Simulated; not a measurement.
The structure below was handed to an optimiser as a first guess. AlH3(NMe3), multiplicity 3.

```xyz
17

Al     0.8815     1.2319     1.1571
H      2.3515     0.8560     0.8036
H      0.3068     2.5879     0.5353
H      0.2454     0.7910     2.5196
C      0.3678     0.1506    -1.4259
N     -0.0464    -0.0783    -0.0963
C     -1.4905     0.1083     0.0155
C      0.3059    -1.4106     0.3146
H     -0.1093    -0.5261    -2.1591
H      1.4383     0.0655    -1.5029
H      0.0677     1.1776    -1.7195
H     -1.7627    -0.0830     1.0981
H     -2.0800    -0.6266    -0.6273
H     -1.7717     1.1466    -0.2039
H     -0.1536    -2.2308    -0.2979
H      1.4241    -1.5516     0.2328
H      0.0253    -1.6082     1.3563
```
Charge 0, spin multiplicity 3.

Q: Where does a relaxation with PBE0/def2-TZVP, unrestricted take it?

A: After 56 energy evaluations the energy has fallen by 326.8 kJ/mol and it ends as a complex of C3H10AlN + H2 (closest contact H3···H11 2.8 Å). Against the intended bonding: No longer counted as bonds: Al1–H3 (1.60 → 3.80 Å), Al1–H4 (1.57 → 4.50 Å). Newly counted as bonds: H3–H4 (2.68 → 0.75 Å). The end point (C1): minimum of the loosely bound pieces.

Final geometry:
```xyz
17

Al     1.4863     0.3211     1.4826
H      2.8971     0.2578     0.7231
H     -0.7330     3.3661     0.9757
H     -1.3365     3.7453     0.7433
C      0.2233     0.4361    -1.1436
N      0.1569    -0.4068     0.0600
C     -1.2030    -0.3786     0.6141
C      0.5253    -1.7874    -0.2885
H     -0.4492     0.0491    -1.9198
H      1.2457     0.4448    -1.5210
H     -0.0598     1.4561    -0.8854
H     -1.2364    -0.9911     1.5161
H     -1.9237    -0.7643    -0.1159
H     -1.4643     0.6475     0.8753
H     -0.1491    -2.1810    -1.0599
H      1.5500    -1.8039    -0.6596
H      0.4705    -2.4106     0.6036
```

At this level the state lies 298.3 kJ/mol above the end found at multiplicity 1. At the end point <S²> = 2.00. Which piece holds the spin is not read from the run. Distances between the pieces and their soft modes are only loosely converged. Bonds are judged by distance (1.2 times the sum of covalent radii, 1.32 for bridging hydrogen, 1.5 where pieces are held stiffly; atoms across a flat four-ring of two O, N, S or halogen bridges, and doubly bridged s-block atoms, are not joined).
